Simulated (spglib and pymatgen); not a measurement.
# Gd₆Mg₂₃C structure problem

The cell below is in an arbitrary setting: basis, origin, orientation and order of atoms are not standard.

```cif
data_CGd6Mg23
_chemical_formula_sum 'C1 Gd6 Mg23'
_space_group_name_H-M_alt 'P 1'
_space_group_IT_number 1
_cell_length_a 24.69113
_cell_length_b 10.08011
_cell_length_c 17.45927
_cell_angle_alpha 150.000
_cell_angle_beta 19.471
_cell_angle_gamma 144.736
loop_
_space_group_symop_operation_xyz
  'x, y, z'
loop_
_atom_site_label
_atom_site_type_symbol
_atom_site_fract_x
_atom_site_fract_y
_atom_site_fract_z
_atom_site_occupancy
C1 C 0.46602 0.15222 0.50703 1
Gd1 Gd 0.28603 0.15222 0.86701 1
Gd2 Gd 0.64601 0.79224 0.14705 1
Gd3 Gd 0.64601 0.51220 0.50703 1
Gd4 Gd 0.28603 0.79224 0.50703 1
Gd5 Gd 0.28603 0.51220 0.86701 1
Gd6 Gd 0.64601 0.15222 0.14705 1
Mg1 Mg 0.96602 0.15222 0.00703 1
Mg2 Mg 0.84570 0.67094 0.50703 1
Mg3 Mg 0.32698 0.15222 0.02575 1
Mg4 Mg 0.97302 0.15222 0.83103 1
Mg5 Mg 0.63502 0.15222 0.50703 1
Mg6 Mg 0.96602 0.65222 0.00703 1
Mg7 Mg 0.63502 0.47622 0.83103 1
Mg8 Mg 0.08634 0.15222 0.50703 1
Mg9 Mg 0.63502 0.82822 0.50703 1
Mg10 Mg 0.95902 0.15222 0.18303 1
Mg11 Mg 0.46602 0.65222 0.00703 1
Mg12 Mg 0.84570 0.63350 0.98831 1
Mg13 Mg 0.46602 0.65222 0.50703 1
Mg14 Mg 0.96602 0.15222 0.50703 1
Mg15 Mg 0.84570 0.15222 0.50703 1
Mg16 Mg 0.08634 0.67094 0.02575 1
Mg17 Mg 0.29702 0.15222 0.50703 1
Mg18 Mg 0.60506 0.15222 0.98831 1
Mg19 Mg 0.96602 0.65222 0.50703 1
Mg20 Mg 0.29702 0.82822 0.18303 1
Mg21 Mg 0.08634 0.63350 0.50703 1
Mg22 Mg 0.29702 0.47622 0.50703 1
Mg23 Mg 0.46602 0.15222 0.00703 1
```

Problem. Determine the space group and list the independent atoms.

Solution. Cubic, point group m-3m, Pearson symbol cF120; the primitive cell holds 30 atoms. Sites, in one of the equivalent choices of origin:

Space group Fm-3m (No. 225); a = 14.255 Å, b = 14.255 Å, c = 14.255 Å, α = 90.00°, β = 90.00°, γ = 90.00°

```csv
atom,site,symmetry,x,y,z
Gd,24e,4m.m,0.0000,0.0000,0.1800
Mg,32f,.3m,0.1690,0.1690,0.1690
Mg,32f,.3m,0.3797,0.3797,0.3797
Mg,24d,m.mm,0.0000,0.2500,0.2500
Mg,4b,m-3m,0.5000,0.5000,0.5000
C,4a,m-3m,0.0000,0.0000,0.0000
```

Coordinates from mp-1192643 of the Materials Project (computed, not measured). Analysis: spglib and pymatgen, 0.01 Å.
